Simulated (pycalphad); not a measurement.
CALPHAD calculation (pycalphad, COST 507 light-alloy database (1999)), 1 atm. The database dates from 1999; later assessments differ in places, in temperatures and in the compounds included. Amounts are mole fractions of atoms.

**Question.** Give the equilibrium state of Cu-84.9Mg-3Al (at.%) at 377 °C.

**Answer.** 
```
T = 650.00 K, P = 101325 Pa, N = 1 mol of atoms
G = -29565 J/mol, H = 5356 J/mol, S = 53.73 J/(mol K)  (SER reference)
chemical potentials (J/mol): Cu -52878, Mg -25276, Al -56909
phase             fraction      x(Cu)      x(Mg)      x(Al)
HCP_A3              0.6965   0.000122     0.9995    0.00036
CUMG2               0.1544     0.3333     0.6667       none
LAVES_C15           0.1491     0.4657     0.3348     0.1995
```

**Question.** Give the equilibrium state of Cu-84.9Mg-3Al (at.%) at 527 °C.

**Answer.** liquid, fraction 0.983, with 84.6 Mg, 3.0 Al at.%; hcp, fraction 0.017, with 99.62 Mg, 0.34 Al at.%.

Database names, with the compositions (at.%) that they take in these runs: LAVES_C15: Cu 45-47 Mg 33 Al 19-22; CUMG2: Mg 67 Cu 33. HCP_A3 is hcp. An entry "none" or "no" means that the model of the phase leaves that element out.
